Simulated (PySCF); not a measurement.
Calculation: ωB97X-D3(BJ)/def2-TZVP // PBE0-D3(BJ)/def2-TZVP (PySCF). All species are isolated molecules in the gas phase. 

Reference species (SMILES): `C=[SiH2]` (neutral, multiplicity 1).

```json
{
  "dipole_moment": "0.92 D"
}
```

Changed species: `[SiH](=C)Br` (whole molecule; the reference has whole molecule).

### Question
Predict the effect on the dipole moment.

### Answer
the dipole moment drops by 0.04 D, to 0.88 D.
